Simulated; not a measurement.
# Mg on Rh(111): change of the work function

How does Mg on the fcc site change the work function of Rh(111) as the layer fills?

Program: an electronic-structure code. Level of theory: plane-wave DFT, PBE, built-in PAW. Results are calculated unless marked as measured.

### 1. Set-up

The cell holds 4 atoms: 4 Rh. Its edges and angles: a = 2.687 Å, b = 2.687 Å, c = 24.582 Å, α = 90.0°, β = 90.0°, γ = 60.0°. Vacuum lies along c.

### 2. The clean slab

The bare slab comes first, as the zero from which every change is counted. The two lowest layers are held at bulk places and the upper ones relax. The dipole correction removes the false field that a one-sided slab makes across the periodic vacuum, so each face gets a flat vacuum level of its own.

input.yaml reads:

```yaml
crystal:
  lattice:
    - [2.6870057685, 0.0, 0.0]
    - [1.3435028843, 2.3270152556, 0.0]
    - [0.0, 0.0, 24.5817930688]
  atoms:
    - { symbol: Rh, position: [0.0, 0.0, 0.3661246344] }
    - { symbol: Rh, position: [0.3333333333, 0.3333333333, 0.4553748781] }
    - { symbol: Rh, position: [0.6666666667, 0.6666666667, 0.5446251219] }
    - { symbol: Rh, position: [0.0, 0.0, 0.6338753656] }
kpoints:
  mp_grid: { grid: [12, 12, 1] }
hamiltonian:
  xc: pbe
scf:
  occupations: { method: fermi_dirac, width: 0.1 }
  convergence: { dr2_threshold: 1.0e-08 }
efield:
  axis: 3
  dipole_correction: true
  ramp_position: 0.97
  ramp_width: 0.06
relax:
  f_tol: 0.02
  max_steps: 60
  constraints: [{ sites: [0, 1] }]
output:
  write_potential: true
  write_density: true
  volumetric_format: npy
```

Launch:

```sh
dft run input.yaml --threads 4 --pin off --max-ram 16384MiB --backend cpu --events-out ev --progress --plain --runs-dir out
```

Numbers of over 12 decimals in the logs are rounded to 6 here.

Output:

```text
Engine: dft, aarch64-unknown-linux-gnu
Pseudopotentials: kind: paw
Pseudopotential: Rh, paw, valence charge 17, recommended cutoff 420 eV (normal), Rh.paw
Functional definition: PBE
  parameter kappa = 0.804
  parameter beta = 0.066725
  exchange = pbe_x(kappa = kappa, mu = beta*pi^2/3)
  correlation = pbe_c(beta = beta)
Crystal: 4 atoms, lattice volume = 153.703 Å³
Basis set: ecut = 420 eV, 3065 PW (Γ), exchange–correlation on 36×36×360 points (8 copies of the dense FFT grid, shifted against one another)
Bands: 41, of which v1, the nominal top of the filled ones, is band 34 counted from 1 (33 counted from 0)
Symmetry: 6 space group operations
k-points: 19 of 144 (time reversal used)
Non-local potential: Rh, projectors of the file, l = 0: 3, l = 1: 2, l = 2: 2, l = 3: 1
PAW form: soft (Blöchl's): semilocal exchange-correlation on the pseudo side does not see the compensation charge
PAW one-centre angular grid: Rh, 590 points (default); XC on 64 Gauss nodes
Initial density: superposition of atomic densities (neutral atoms: chi_scale 0, normalization atom), corrected by the library's trained network
Initial wavefunctions: pseudopotential atomic-orbital guess
Functional: x = pbe(κ = 0.804, μ = 0.219515), c = pbe(β = 0.066725)
SCF iter   1: F=—  HF=-25610.048058 eV  |F-HF|=—  |Δ(HF+E_count)|=         —  Δρ=3.00e-3  dr2=7.23e-3  ethr=1.77e-3  p=-0.000 e·Å  D=-1.92e-14 V/Å  ΔV_dip=0.00 eV  dr2_dipole=1.99e-7  V_vac-E_F(+/−)=4.98/4.98 eV  ⟨swp⟩=8.3  Hψ=3723  notcnv=0  defer=3
efield: sawtooth ramp at fractional position 0.9700 (set: `efield.ramp_position`, or a place that a band, a saddle search or an elastic batch's reference lends), width 0.0600; the density the first Hamiltonian is built on has a dipole p = -0.000 e·Å; the dipole correction subtracts the counter field D = -1.92e-14 V/Å, which shifts the + side's vacuum level by +0.00 eV against the − side's; the planar-averaged density in the ramp window peaks in size at 3.7e-6 e/Å³
preconditioner: auto → LDOS  [metal: Δε(μ)=0.005 eV  Ē_g=5.586 eV  σ=0.100 eV  W_gap=0.01  n_scr=18 (ndim 8)  ℏωp=18.0 eV  f_vac=0.588  D(μ)=6.30/eV (n_scr^D=38)  β→1.0]
SCF iter   2: F=—  HF=-25610.050255 eV  |F-HF|=—  |Δ(HF+E_count)|=   2.20e-3  Δρ=1.42e-3  dr2=2.83e-3  ethr=1.06e-5  p=0.000 e·Å  D=2.16e-5 V/Å  ΔV_dip=-0.00 eV  dr2_dipole=2.84e-7  V_vac-E_F(+/−)=5.18/5.18 eV  ⟨swp⟩=3.2  Hψ=1977  notcnv=0  defer=5
SCF iter   3: F=—  HF=-25610.049790 eV  |F-HF|=—  |Δ(HF+E_count)|=   4.66e-4  Δρ=6.39e-4  dr2=1.01e-3  ethr=4.16e-6  p=0.000 e·Å  D=7.89e-6 V/Å  ΔV_dip=-0.00 eV  dr2_dipole=2.56e-8  V_vac-E_F(+/−)=5.16/5.16 eV  ⟨swp⟩=3.1  Hψ=1662  notcnv=0  defer=5
SCF iter   4: F=—  HF=-25610.049607 eV  |F-HF|=—  |Δ(HF+E_count)|=   1.82e-4  Δρ=2.42e-4  dr2=8.22e-5  ethr=1.49e-6  p=0.000 e·Å  D=4.71e-6 V/Å  ΔV_dip=-0.00 eV  dr2_dipole=6.13e-10  V_vac-E_F(+/−)=5.17/5.17 eV  ⟨swp⟩=2.0  Hψ=1119  notcnv=0  defer=5
SCF iter   5: F=—  HF=-25610.049591 eV  |F-HF|=—  |Δ(HF+E_count)|=   1.68e-5  Δρ=6.97e-5  dr2=8.06e-6  ethr=1.21e-7  p=0.000 e·Å  D=3.22e-6 V/Å  ΔV_dip=-0.00 eV  dr2_dipole=2.45e-10  V_vac-E_F(+/−)=5.17/5.17 eV  ⟨swp⟩=2.5  Hψ=1423  notcnv=0  defer=5
SCF iter   6: F=—  HF=-25610.049590 eV  |F-HF|=—  |Δ(HF+E_count)|=   6.64e-7  Δρ=1.34e-5  dr2=5.18e-7  ethr=1.18e-8  p=0.000 e·Å  D=1.21e-6 V/Å  ΔV_dip=-0.00 eV  dr2_dipole=9.29e-12  V_vac-E_F(+/−)=5.17/5.17 eV  ⟨swp⟩=2.1  Hψ=1270  notcnv=0  defer=5
SCF iter   7: F=—  HF=-25610.049590 eV  |F-HF|=—  |Δ(HF+E_count)|=   2.79e-7  Δρ=5.14e-6  dr2=1.23e-7  ethr=7.62e-10  p=0.000 e·Å  D=5.79e-7 V/Å  ΔV_dip=-0.00 eV  dr2_dipole=1.73e-12  V_vac-E_F(+/−)=5.17/5.17 eV  ⟨swp⟩=3.3  Hψ=1732  notcnv=0  defer=5
SCF iter   8: F=—  HF=-25610.049590 eV  |F-HF|=—  |Δ(HF+E_count)|=   5.12e-8  Δρ=1.84e-6  dr2=1.43e-8  ethr=1.82e-10  p=0.000 e·Å  D=2.16e-7 V/Å  ΔV_dip=-0.00 eV  dr2_dipole=2.19e-13  V_vac-E_F(+/−)=5.17/5.17 eV  ⟨swp⟩=2.2  Hψ=975  notcnv=0  defer=5
SCF iter   9: F=-25610.049590 eV  HF=-25610.049590 eV  |F-HF|=2.91e-9  |Δ(HF+E_count)|=   5.47e-9  Δρ=5.56e-7  dr2=7.73e-10  ethr=1.47e-11  p=0.000 e·Å  D=8.59e-8 V/Å  ΔV_dip=-0.00 eV  dr2_dipole=7.15e-13  V_vac-E_F(+/−)=5.17/5.17 eV  ⟨swp⟩=9.8  Hψ=5462  notcnv=0
SCF 1 converged in 9 iterations: F = -25610.049590 eV  dr2 = 7.73e-10
  greatest PAW one-centre occupation: 1.000 electrons in one spin orbital (limit 2), on the Rh atom at site 2 (counted from 0), in its partial waves of l = 0
relax step   1: F+E_penalty+E_count = -25610.04959025 eV  Δ(F+E_penalty+E_count) = +0.000e0 eV  max|allowed force component| = 3.499e-2 eV/Å  Δτ_max = 0.0000 Å  (9 SCF iters, accepted)
Initial density: handed on by an earlier stage of this run
Initial wavefunctions: those handed on with the density
iter 1 solved again at ethr=2.02e-5 eV; its pass at ethr=3.10e-3 eV (dr2=1.37e-2 eV) is discarded
SCF iter   1: F=—  HF=-25610.049956 eV  |F-HF|=—  |Δ(HF+E_count)|=         —  Δρ=1.41e-3  dr2=1.32e-2  ethr=2.02e-5  p=-0.000 e·Å  D=-1.72e-8 V/Å  ΔV_dip=0.00 eV  dr2_dipole=4.55e-3  V_vac-E_F(+/−)=5.17/5.17 eV  ⟨swp⟩=1.3  Hψ=2099  notcnv=0  defer=5
efield: sawtooth ramp at fractional position 0.9700 (set: `efield.ramp_position`, or a place that a band, a saddle search or an elastic batch's reference lends), width 0.0600; the density the first Hamiltonian is built on has a dipole p = -0.000 e·Å; the dipole correction subtracts the counter field D = -1.72e-8 V/Å, which shifts the + side's vacuum level by +0.00 eV against the − side's; the planar-averaged density in the ramp window peaks in size at 1.1e-6 e/Å³
preconditioner: auto → LDOS  [metal: Δε(μ)=0.011 eV  Ē_g=5.583 eV  σ=0.100 eV  W_gap=0.03  n_scr=18 (ndim 8)  ℏωp=18.0 eV  f_vac=0.589  D(μ)=6.28/eV (n_scr^D=38)  β→1.0]
SCF iter   2: F=—  HF=-25610.049812 eV  |F-HF|=—  |Δ(HF+E_count)|=   1.45e-4  Δρ=5.73e-4  dr2=4.48e-4  ethr=1.95e-5  p=-0.000 e·Å  D=-7.30e-5 V/Å  ΔV_dip=0.00 eV  dr2_dipole=6.02e-5  V_vac-E_F(+/−)=5.17/5.17 eV  ⟨swp⟩=1.3  Hψ=785  notcnv=0  defer=5
SCF iter   3: F=—  HF=-25610.049720 eV  |F-HF|=—  |Δ(HF+E_count)|=   9.20e-5  Δρ=3.44e-4  dr2=2.78e-4  ethr=6.58e-7  p=0.000 e·Å  D=3.36e-4 V/Å  ΔV_dip=-0.01 eV  dr2_dipole=5.68e-5  V_vac-E_F(+/−)=5.16/5.17 eV  ⟨swp⟩=3.8  Hψ=1937  notcnv=0  defer=5
SCF iter   4: F=—  HF=-25610.049680 eV  |F-HF|=—  |Δ(HF+E_count)|=   4.00e-5  Δρ=4.06e-5  dr2=4.97e-6  ethr=4.09e-7  p=0.000 e·Å  D=1.14e-4 V/Å  ΔV_dip=-0.00 eV  dr2_dipole=1.06e-8  V_vac-E_F(+/−)=5.17/5.17 eV  ⟨swp⟩=2.0  Hψ=1120  notcnv=0  defer=5
SCF iter   5: F=—  HF=-25610.049673 eV  |F-HF|=—  |Δ(HF+E_count)|=   6.23e-6  Δρ=1.60e-5  dr2=7.23e-7  ethr=7.30e-9  p=0.000 e·Å  D=1.16e-4 V/Å  ΔV_dip=-0.00 eV  dr2_dipole=1.40e-8  V_vac-E_F(+/−)=5.17/5.17 eV  ⟨swp⟩=3.6  Hψ=1778  notcnv=0  defer=5
SCF iter   6: F=—  HF=-25610.049674 eV  |F-HF|=—  |Δ(HF+E_count)|=   4.90e-7  Δρ=5.88e-6  dr2=1.11e-7  ethr=1.06e-9  p=0.000 e·Å  D=1.19e-4 V/Å  ΔV_dip=-0.00 eV  dr2_dipole=8.70e-9  V_vac-E_F(+/−)=5.17/5.17 eV  ⟨swp⟩=2.1  Hψ=1053  notcnv=0  defer=5
SCF iter   7: F=-25610.049674 eV  HF=-25610.049674 eV  |F-HF|=3.74e-8  |Δ(HF+E_count)|=   1.26e-7  Δρ=1.67e-6  dr2=5.94e-9  ethr=1.47e-11  p=0.000 e·Å  D=1.18e-4 V/Å  ΔV_dip=-0.00 eV  dr2_dipole=2.05e-11  V_vac-E_F(+/−)=5.17/5.17 eV  ⟨swp⟩=8.8  Hψ=6148  notcnv=0
SCF 2 converged in 7 iterations: F = -25610.049674 eV  dr2 = 5.94e-9
relax step   2: F+E_penalty+E_count = -25610.04967410 eV  Δ(F+E_penalty+E_count) = -8.384e-5 eV  max|allowed force component| = 2.244e-2 eV/Å  Δτ_max = 0.0127 Å  (7 SCF iters, accepted)
SCF iter   1: F=—  HF=-25610.049763 eV  |F-HF|=—  |Δ(HF+E_count)|=         —  Δρ=5.17e-4  dr2=1.81e-3  ethr=2.64e-5  p=0.000 e·Å  D=1.18e-4 V/Å  ΔV_dip=-0.00 eV  dr2_dipole=6.21e-4  V_vac-E_F(+/−)=5.17/5.17 eV  ⟨swp⟩=2.1  Hψ=1238  notcnv=0  defer=5
efield: sawtooth ramp at fractional position 0.9700 (set: `efield.ramp_position`, or a place that a band, a saddle search or an elastic batch's reference lends), width 0.0600; the density the first Hamiltonian is built on has a dipole p = 0.000 e·Å; the dipole correction subtracts the counter field D = 1.18e-4 V/Å, which shifts the + side's vacuum level by -0.00 eV against the − side's; the planar-averaged density in the ramp window peaks in size at 9.0e-7 e/Å³
preconditioner: auto → LDOS  [metal: Δε(μ)=0.011 eV  Ē_g=5.578 eV  σ=0.100 eV  W_gap=0.03  n_scr=18 (ndim 8)  ℏωp=18.0 eV  f_vac=0.589  D(μ)=6.28/eV (n_scr^D=38)  β→1.0]
SCF iter   2: F=—  HF=-25610.049743 eV  |F-HF|=—  |Δ(HF+E_count)|=   2.08e-5  Δρ=1.96e-4  dr2=5.12e-5  ethr=2.66e-6  p=0.000 e·Å  D=1.57e-4 V/Å  ΔV_dip=-0.00 eV  dr2_dipole=7.88e-6  V_vac-E_F(+/−)=5.17/5.17 eV  ⟨swp⟩=1.2  Hψ=936  notcnv=0  defer=5
SCF iter   3: F=—  HF=-25610.049729 eV  |F-HF|=—  |Δ(HF+E_count)|=   1.37e-5  Δρ=1.13e-4  dr2=3.33e-5  ethr=7.53e-8  p=0.000 e·Å  D=2.72e-6 V/Å  ΔV_dip=-0.00 eV  dr2_dipole=7.51e-6  V_vac-E_F(+/−)=5.17/5.17 eV  ⟨swp⟩=3.4  Hψ=1737  notcnv=0  defer=5
SCF iter   4: F=—  HF=-25610.049724 eV  |F-HF|=—  |Δ(HF+E_count)|=   4.52e-6  Δρ=1.39e-5  dr2=6.45e-7  ethr=4.89e-8  p=0.000 e·Å  D=7.60e-5 V/Å  ΔV_dip=-0.00 eV  dr2_dipole=1.24e-8  V_vac-E_F(+/−)=5.17/5.17 eV  ⟨swp⟩=2.0  Hψ=1111  notcnv=0  defer=5
SCF iter   5: F=—  HF=-25610.049722 eV  |F-HF|=—  |Δ(HF+E_count)|=   2.95e-6  Δρ=5.64e-6  dr2=9.33e-8  ethr=9.48e-10  p=0.000 e·Å  D=7.48e-5 V/Å  ΔV_dip=-0.00 eV  dr2_dipole=3.73e-9  V_vac-E_F(+/−)=5.17/5.17 eV  ⟨swp⟩=3.6  Hψ=1645  notcnv=0  defer=5
SCF iter   6: F=—  HF=-25610.049722 eV  |F-HF|=—  |Δ(HF+E_count)|=   1.30e-7  Δρ=1.95e-6  dr2=1.17e-8  ethr=1.37e-10  p=0.000 e·Å  D=7.30e-5 V/Å  ΔV_dip=-0.00 eV  dr2_dipole=7.61e-10  V_vac-E_F(+/−)=5.17/5.17 eV  ⟨swp⟩=2.2  Hψ=1093  notcnv=0  defer=5
SCF iter   7: F=-25610.049722 eV  HF=-25610.049722 eV  |F-HF|=9.63e-9  |Δ(HF+E_count)|=   1.96e-8  Δρ=6.17e-7  dr2=1.05e-9  ethr=1.47e-11  p=0.000 e·Å  D=7.30e-5 V/Å  ΔV_dip=-0.00 eV  dr2_dipole=6.42e-13  V_vac-E_F(+/−)=5.17/5.17 eV  ⟨swp⟩=9.8  Hψ=5444  notcnv=0
SCF 3 converged in 7 iterations: F = -25610.049722 eV  dr2 = 1.05e-9
relax step   3: F+E_penalty+E_count = -25610.04972167 eV  Δ(F+E_penalty+E_count) = -4.757e-5 eV  max|allowed force component| = 3.975e-4 eV/Å  Δτ_max = 0.0047 Å  (7 SCF iters, accepted)
NSCF: frozen V_eff on 19 k-points
the band table was solved once a step of the walk had ended and its energy, with any forces and stress, was formed, with the checks that follow a solve (3909 applications of the Hamiltonian). They found nothing against the state; the energy, forces and stress were not computed again (output.eigenvalues in the input reference)
WARN: The output density's exchange-correlation potential varies sharply where the density is thin. Do not read a vacuum level from v_tot or v_xc, or from such a field of the output density. On a cell that repeats whose density bears no net charge and no dipole along the vacuum's axis use v_es (v_loc + v_h of the components); under efield.dipole_correction with no amplitude use v_es + v_field, which holds any externa [...]
SCF converged after 7 iterations
Free energy (F): -25610.049722 eV
Harris-Foulkes:  -25610.049722 eV  (|F-HF|=9.63e-9)
Internal energy: -25609.837670 eV  (E = F + TS)
E sigma→0 (E₀):  -25609.943696 eV
Entropy (-TS):   -0.212052 eV (-53.013 meV/atom)
Fermi energy:    4.706112 eV
Dipole field:    D = 0.000072 V/Å  (p = 0.000061 e·Å, saw-weighted, corrected)
Work function:   Φ+ = 5.1674 eV   Φ− = 5.1692 eV
Levels:          The Fermi level and band energies are counted from a zero that moves with the ramp; work functions are not
--- Per-component energies (eV) ---
  E_band       = -1526.571688
  E_kinetic    = 2290.090185
  E_local      = -122491.003598  (includes V_loc(G=0)·N_el)
  E_nonlocal   = 1421.302643
  E_hartree    = 59724.727791
  E_xc         = -884.908045
  E_vxc        = -1110.509521  (∫ρ·V_xc dr)
  E_paw        = -14348.611587  (= ΣΔE_a)
  E_vpaw       = -1085.912723  (= ΣTr[D̂ρ^β])
  E_aug_tail   = 0.003404  (compensation charges beyond the density's cutoff)
  E_efield     = 0.000000  (sawtooth field / dipole correction)
  E_vefield    = 0.000014  (∫n·V_field dr)
  E_ewald      = 48678.561538
  E_smearing   = -0.212052  (= −TS)
  E_closure    = -0.000000  (closes the sum)
  Σ components = -25610.049722   (vs F -25610.049722, Δ=0.00e0)
--- Forces (eV/Å), atoms counted from 1 ---
  atom   1  Rh    -0.00000000     0.00000000     0.03097946
  atom   2  Rh    -0.00000000    -0.00000000    -0.03084720
  atom   3  Rh    -0.00000000     0.00000000    -0.00039750
  atom   4  Rh     0.00000000    -0.00000000     0.00027289
  max |Σ_I F_I| component: 7.64e-6 eV/Å
--- Band table (eV; the first three rows and the last of 19) ---
  k-point 0: bands = [... 30 lower, 2.7526, 3.6994, 3.6994, 3.9980, 3.9980, 4.7099, 4.7099, 4.8205, ... 3 higher]
  k-point 1: bands = [... 30 lower, 2.5536, 3.5756, 3.5774, 3.8488, 4.0260, 4.1381, 4.5315, 4.7073, ... 3 higher]
  k-point 2: bands = [... 30 lower, 2.9651, 3.0842, 3.3252, 3.5013, 3.8110, 4.0323, 4.6964, 5.0882, ... 3 higher]
  k-point 18: bands = [... 30 lower, 3.6443, 3.6486, 4.5244, 4.8653, 4.9521, 4.9529, 11.6585, 11.8523, ... 3 higher]
--- Relaxed structure (3 steps of the walk, 3 accepted, 0 SCFs on fresh bases) ---
  F+E_penalty+E_count = -25610.04972167 eV   max|allowed force component| = 3.975e-4 eV/Å
  atoms:
    - { symbol: Rh, position: [0.0, 0.0, 0.3661246344] }
    - { symbol: Rh, position: [0.333333, 0.333333, 0.455375] }
    - { symbol: Rh, position: [0.666667, 0.666667, 0.544472] }
    - { symbol: Rh, position: [0, 0, 0.633551] }
```

It took 11 s on 4 threads of Arm Neoverse V1, shared host; peak memory 0.46 GiB.

Step by step:

| step | energy less that of the first step (eV) | largest force component (eV/Å) |
| --- | --- | --- |
| 1 | 0.0000 | 0.0350 |
| 2 | -0.0001 | 0.0224 |
| 3 | -0.0001 | 0.0004 |

Forces are held to the 6 operations that the run works with; a distortion that breaks them can't arise in this run.

This step gave:

```
energy at zero smearing   : -25609.9437 eV
work function, upper face : 5.167 eV
dipole along the normal   : 6.10e-5 e·Å
```

Running mean over 2.194 Å of the planar mean; the ramp of the sawtooth is left out. The electron's electrostatic potential energy less the Fermi level by z:

z (Å), electron's electrostatic potential energy less the Fermi level (eV) and a bar from the least value:
```
      3.5        5.2 ##############################
      4.0        5.2 ##############################
      4.5        5.2 ##############################
      5.0        5.2 ##############################
      5.5        5.2 ##############################
      6.0        5.1 ##############################
      6.5        4.9 ##############################
      7.0        4.2 ############################
      7.5        1.0 #######################
      8.0       -5.6 #############
      8.5      -11.0 ####
      9.0      -12.7 #
      9.5      -13.0 #
     10.0      -13.1 
     10.5      -13.1 
     11.0      -13.2 
     11.5      -13.3 
     12.0      -13.3 
     12.5      -13.3 
     13.0      -13.3 
     13.5      -13.2 
     14.0      -13.2 
     14.5      -13.1 
     15.0      -13.0 
     15.5      -12.8 #
     16.0      -11.5 ###
     16.5       -6.6 ###########
     17.0        0.1 ######################
     17.5        3.9 ############################
     18.0        4.8 #############################
     18.5        5.1 ##############################
     19.0        5.1 ##############################
     19.5        5.2 ##############################
     20.0        5.2 ##############################
     20.5        5.2 ##############################
     21.0        5.2 ##############################
     21.5        5.2 ##############################
```

The relaxation took 3 steps and lowered the energy by 1.3e-4 eV; the largest force on the free atoms ends at 4.0e-4 eV/Å.

The work function of the upper face is 5.17 eV.

[end of part 1 of 4]

[Logs are printed without paths, hosts, clocks, repeated set-up lines and the standing remarks that a program may print on its own settings, such as how far it seeks lower states.]

[Hosts, paths, dates, database ids (printed as entryN), source tags and the programs' standing remarks are cut or masked in the printed files.]

[Maps of the electrostatic potential energy from the program leave out the sawtooth potential of an applied field or a dipole correction, so their vacuum need not be flat; planar profiles and work functions include it.]
